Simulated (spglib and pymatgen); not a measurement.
Space group Fm-3m (No. 225); a = b = c = 10.971 Å, α = β = γ = 90.00°

```json
[
 {"atom": "Mn", "site": "24e", "symmetry": "4m.m", "x": "0.0000", "y": "0.0000", "z": "0.1914"},
 {"atom": "Ni", "site": "32f", "symmetry": ".3m", "x": "0.1642", "y": "0.1642", "z": "0.1642"},
 {"atom": "Ni", "site": "32f", "symmetry": ".3m", "x": "0.3833", "y": "0.3833", "z": "0.3833"},
 {"atom": "P", "site": "4b", "symmetry": "m-3m", "x": "0.5000", "y": "0.5000", "z": "0.5000"},
 {"atom": "P", "site": "24d", "symmetry": "m.mm", "x": "0.0000", "y": "0.2500", "z": "0.2500"}
]
```

Problem. Do the factor-group analysis of the Γ-point phonons.

Solution. Point group m-3m, 29 atoms in the primitive cell, 87 modes. Γ = 3A1g + 3Eg + 3T1g + 5T2g + 3A2u + 3Eu + 10T1u + 5T2u. Acoustic: T1u. IR active: 9T1u. Raman active: 3A1g + 3Eg + 5T2g. Silent: 3T1g + 3A2u + 3Eu + 5T2u. (Labels as in phonopy's character tables, standard setting.)

Structure: Materials Project mp-22372, relaxed with DFT. Analysis: spglib and pymatgen, 0.01 Å.
